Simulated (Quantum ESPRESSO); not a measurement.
Na3LiH4, space group Pm-3m (No. 221):

```xyz
8
Lattice="4.6772 0.0000 0.0000 0.0000 4.6772 0.0000 0.0000 0.0000 4.6772" Properties=species:S:1:pos:R:3 pbc="T T T"
Li     0.0000     0.0000     0.0000
H      2.3386     0.0000     0.0000
Na     0.0000     2.3386     2.3386
H      2.3386     2.3386     2.3386
Na     2.3386     0.0000     2.3386
H      0.0000     0.0000     2.3386
Na     2.3386     2.3386     0.0000
H      0.0000     2.3386     0.0000
```
The cell was made here from a computed Materials Project entry: one of 4 Na replaced by Li, cell and atoms relaxed (PBE without dispersion, pw.x of a modified build of Quantum ESPRESSO, symmetry kept). The parent is NaH in Fm-3m; whether this form has been observed was not checked. The swapped cell is a model, not a known phase. Stability against distortions was not tested.

| site | Wyckoff letter | site symmetry |
|---|---|---|
| Li | a | m-3m |
| H1 | d | 4/mmm |
| Na | c | 4/mmm |
| H2 | b | m-3m |

Cores are frozen.

Q: Where does symmetry force the field gradient to vanish or to be axial, and what does PBE PAW (JTH datasets; density from pw.x of Quantum ESPRESSO, gradients reconstructed from it by a script) give?

A: 
```tsv
site	by symmetry	Vzz (a.u.)	η_Q
Li	vanishes (cubic site)	0	–
H1	axial, η = 0 (an axis of order 3 or more)	under 0.02	–
Na	axial, η = 0 (an axis of order 3 or more)	under 0.02	–
H2	vanishes (cubic site)	0	–
```
